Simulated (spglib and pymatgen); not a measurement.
Total pair distribution g(r) of the ideal crystal, all pairs weighted alike, broadened by a Gaussian of σ = 0.08 Å:

```
r (Å)  g(r)
-----  ----
2.1    0.00
2.2    0.01
2.3    0.35
2.4    2.88
2.5    6.31
2.6    4.96
2.7    1.61
2.8    0.19
2.9    0.01
3.0    0.00
3.1    0.00
3.2    0.08
3.3    0.80
3.4    1.72
3.5    1.04
3.6    0.36
3.7    0.06
3.8    0.12
3.9    0.52
4.0    0.63
4.1    1.27
4.2    2.80
4.3    2.20
4.4    0.60
4.5    0.47
4.6    1.51
4.7    1.30
4.8    0.43
4.9    0.87
5.0    1.59
5.1    1.42
5.2    0.96
5.3    0.35
5.4    0.40
5.5    0.62
5.6    0.23
5.7    0.26
5.8    0.99
5.9    1.53
6.0    1.74
```

### Question
Pick the candidate that matches the pair distribution.
(A) BaSi2, Pnma (No. 62), a = 9.0269 Å, b = 6.7873 Å, c = 11.6451 Å, α = β = γ = 90.00°
(B) Cu6Sn5, C2/c (No. 15), a = 10.9580 Å, b = 7.2986 Å, c = 9.8370 Å, α = γ = 90.00°, β = 98.76°
(C) BaCu13, Fm-3c (No. 226), a = b = c = 11.6066 Å, α = β = γ = 90.00°
(D) CuI, Cmcm (No. 63), a = 7.4663 Å, b = 7.4222 Å, c = 4.3070 Å, α = β = γ = 90.00°

### Answer
C, BaCu13, Fm-3c (No. 226), a = b = c = 11.6066 Å, α = β = γ = 90.00°

Other candidates: CuI, DFT-relaxed, Materials Project mp-1007922; BaSi2, DFT-relaxed, Materials Project mp-1477; Cu6Sn5, DFT-relaxed, Materials Project mp-1233.

Structure: Materials Project mp-642, relaxed with DFT. Worked out with spglib and pymatgen to 0.01 Å.
